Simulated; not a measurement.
Input and output of a self-consistent single point for MgSe (P3m1, 4 atoms in the cell) (unnamed code).

Method: LDA (PW92), default PAW files made with PBE (plane waves; the unnamed code).

The change in words: lattice scaled by 0.98; basis.ecutwfc: 420 eV → 170 eV. Reference geometry:
```
CELL_PARAMETERS angstrom
      4.23413     0.00000     0.00000
     -2.11707     3.66687     0.00000
      0.00000     0.00000     6.83717
ATOMIC_POSITIONS crystal
  Mg 0.66667 0.33333 0.50562
  Mg 0.33333 0.66667 0.99831
  Se 0.66667 0.33333 0.87669
  Se 0.33333 0.66667 0.37669
```

Reference input (self-consistent single point, DFT, LDA (PW92), plane waves, default PAW files made with PBE): basis.ecutwfc = 420 eV; kpoints.mp_grid.grid = 7 7 4; hamiltonian.xc = lda; hamiltonian.pseudopotentials = {kind: paw} (the program's default PAW files); scf.occupations.method = fixed. This run's input differs from it in these lines:

Input for the unnamed code:
```diff
@@ -2,12 +2,12 @@
   lattice:
-    - [4.234134, 0.000000, 0.000000]
-    - [-2.117067, 3.666868, 0.000000]
-    - [0.000000, 0.000000, 6.837170]
+    - [4.149451, 0.000000, 0.000000]
+    - [-2.074726, 3.593531, 0.000000]
+    - [0.000000, 0.000000, 6.700427]
   atoms:
-    - { symbol: Mg, position_ang: [2.117069, 1.222288, 3.457030] }
-    - { symbol: Mg, position_ang: [-0.000002, 2.444580, 6.825615] }
-    - { symbol: Se, position_ang: [2.117069, 1.222288, 5.994079] }
-    - { symbol: Se, position_ang: [-0.000002, 2.444580, 2.575494] }
+    - { symbol: Mg, position_ang: [2.074727, 1.197842, 3.387890] }
+    - { symbol: Mg, position_ang: [-0.000002, 2.395689, 6.689103] }
+    - { symbol: Se, position_ang: [2.074727, 1.197842, 5.874197] }
+    - { symbol: Se, position_ang: [-0.000002, 2.395689, 2.523984] }
 basis:
-  ecutwfc: 420.0
+  ecutwfc: 170.0
 kpoints:
```

The program printed (abridged):

```
SCF iter   1: F=—  HF=-14550.797757 eV  |F-HF|=—  |Δ(HF+E_count)|=         —  Δρ=4.72e-2  dr2=6.39e-1  ethr=1.77e-3  ⟨swp⟩=4.1  Hψ=2760  notcnv=0  defer=87
all-band conjugate gradients solve this SCF's bands
preconditioner: auto → Resta (q_TF=auto, 2.447 Å⁻¹)
SCF iter   2: F=—  HF=-14546.884929 eV  |F-HF|=—  |Δ(HF+E_count)|=    3.91e0  Δρ=1.92e-2  dr2=1.51e-1  ethr=1.23e-3  ⟨swp⟩=2.0  Hψ=1917  notcnv=0  defer=99
   [... lines left out ...]
SCF iter   4: F=—  HF=-14546.296894 eV  |F-HF|=—  |Δ(HF+E_count)|=   1.05e-2  Δρ=1.01e-3  dr2=6.24e-4  ethr=2.38e-5  ⟨swp⟩=3.0  Hψ=1574  notcnv=0  defer=112
SCF iter   5: F=—  HF=-14546.296476 eV  |F-HF|=—  |Δ(HF+E_count)|=   4.18e-4  Δρ=1.50e-4  dr2=2.03e-5  ethr=1.20e-6  ⟨swp⟩=2.6  Hψ=1311  notcnv=0  defer=51
SCF iter   6: F=—  HF=-14546.296465 eV  |F-HF|=—  |Δ(HF+E_count)|=   1.12e-5  Δρ=2.59e-5  dr2=4.33e-7  ethr=3.90e-8  ⟨swp⟩=2.5  Hψ=1350  notcnv=0  defer=51
SCF iter   7: F=-14546.296465 eV  HF=-14546.296465 eV  |F-HF|=5.13e-8  |Δ(HF+E_count)|=   2.39e-8  Δρ=5.85e-6  dr2=5.00e-8  ethr=1.92e-10  ⟨swp⟩=9.2  Hψ=3723  notcnv=0
SCF 1 converged in 7 iterations: F = -14546.296465 eV  dr2 = 5.00e-8
Free energy (F): -14546.296465 eV
Internal energy: -14546.296465 eV  (E = F + TS)
E sigma→0 (E₀):  -14546.296465 eV
Fermi energy:    4.219535 eV
--- Forces (eV/Å), atoms counted from 1 ---
  atom   1  Mg     0.00000000     0.00000000    -0.04748623
  atom   2  Mg    -0.00000000    -0.00000000     0.17246020
  atom   3  Se     0.00000000     0.00000000    -0.05964020
  atom   4  Se    -0.00000000    -0.00000000    -0.06420403
--- Stress (GPa, compression-positive) ---
       -2.755248      -0.000000      -0.000000
       -0.000000      -2.755248       0.000000
       -0.000000       0.000000      -1.907647
  P = ⅓ Tr σ = -2.4727 GPa (-24.727 kbar)
  The stress holds the Pulay correction. Without it, at fixed plane waves, as pw.x and ABINIT print it: P = -192.6346 GPa
```

The run converged in 7 iterations. Against the reference run the free energy rises by 7.09 eV/atom, the pressure goes from -2.16 to -2.47 GPa, the largest force goes from 0.314 to 0.172 eV/Å and the gap on the mesh goes from 2.376 to 2.587 eV.

The starting cell comes from a database of computed structures (which also holds hypothetical and non-ambient phases and stackings), without a prior relaxation at this level. Its lattice was rescaled by up to half a per cent. One atom was moved a little off its site on purpose. For this run, on top of that: lattice scaled by 0.98. The unnamed code's pressure includes its estimate of the finite-basis (Pulay) stress. Without the estimate this run gives -192.63 GPa. The cutoff lies below the one recommended for these files.
